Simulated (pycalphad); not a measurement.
An equivalent pycalphad script:

```python
from pycalphad import Database, equilibrium, calculate, variables as v
import numpy as np
db = Database('COST507.tdb')
comps = ['ZR', 'SN', 'VA']
phases = ['BCC_A2', 'BCT_A5', 'HCP_A3', 'LIQUID', 'OMEGA', 'SN2ZR', 'SN3ZR5', 'SNZR4']
eq = equilibrium(db, comps, phases, {v.X('SN'): 0.331, v.T: np.arange(2000, 499, -25), v.P: 101325, v.N: 1}, output=['HM', 'SM'])
```

Computed with pycalphad from the COST 507 light-alloy database (1999), at 1 atm. These are 1990s assessments: newer ones move some temperatures and phases. Amounts are mole fractions of atoms. Diffusion is slow at the low end, where real alloys seldom reach equilibrium.

Results at three of the temperatures:

```
T = 1675.00 K, P = 101325 Pa, N = 1 mol of atoms
G = -194666 J/mol, H = -29248 J/mol, S = 98.76 J/(mol K)  (SER reference)
chemical potentials (J/mol): Zr -117189, Sn -351258
phase             fraction      x(Zr)      x(Sn)
SN3ZR5              0.8256     0.6250     0.3750
BCC_A2              0.1744     0.8774     0.1226
```

```
T = 1400.00 K, P = 101325 Pa, N = 1 mol of atoms
G = -168869 J/mol, H = -42991 J/mol, S = 89.91 J/(mol K)  (SER reference)
chemical potentials (J/mol): Zr -91995, Sn -324244
phase             fraction      x(Zr)      x(Sn)
SN3ZR5              0.7486     0.6250     0.3750
SNZR4               0.2514     0.8000     0.2000
```

```
T = 950.00 K, P = 101325 Pa, N = 1 mol of atoms
G = -131100 J/mol, H = -57660 J/mol, S = 77.30 J/(mol K)  (SER reference)
chemical potentials (J/mol): Zr -56345, Sn -282192
phase             fraction      x(Zr)      x(Sn)
SN3ZR5              0.7486     0.6250     0.3750
SNZR4               0.2514     0.8000     0.2000
```

Changes of the phase set, refined by bisection:

```
T (K)      phases above     phases below
------  ---------------  ---------------
1868.5  LIQUID + SN3ZR5  BCC_A2 + SN3ZR5
1595.8  BCC_A2 + SN3ZR5   SN3ZR5 + SNZR4
```

Database names, with the compositions (at.%) that they take in these runs: SN3ZR5: Zr 62 Sn 37; SNZR4: Zr 80 Sn 20. BCC_A2 is bcc.
